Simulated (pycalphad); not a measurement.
CALPHAD calculation (pycalphad, COST 507 light-alloy database (1999)), 1 atm. The data set is of 1999 and partly superseded. Phase fractions are per mole of atoms.

Task: Give the equilibrium state of Al-96.89Ce (wt.%) at 630 K.

Result: AL_CEND3H, fraction 0.572, with 94.0 Ce wt.%; FCC_A1, fraction 0.428, with >99.99 Ce wt.%.

Task: Give the equilibrium state of Al-96.89Ce (wt.%) at 510 K.

Result: 
```
T = 510.00 K, P = 101325 Pa, N = 1 mol of atoms
G = -46409 J/mol, H = -8479 J/mol, S = 74.37 J/(mol K)  (SER reference)
chemical potentials (J/mol): Al -101946, Ce -37142
phase             fraction      x(Al)      x(Ce)
AL_CEND3L           0.5720     0.2500     0.7500
FCC_A1              0.4280   9.28e-14     1.0000
```

Database names, with the compositions (at.%) that they take in these runs: AL_CEND3H: Ce 75 Al 25; AL_CEND3L: Ce 75 Al 25. FCC_A1 is fcc.
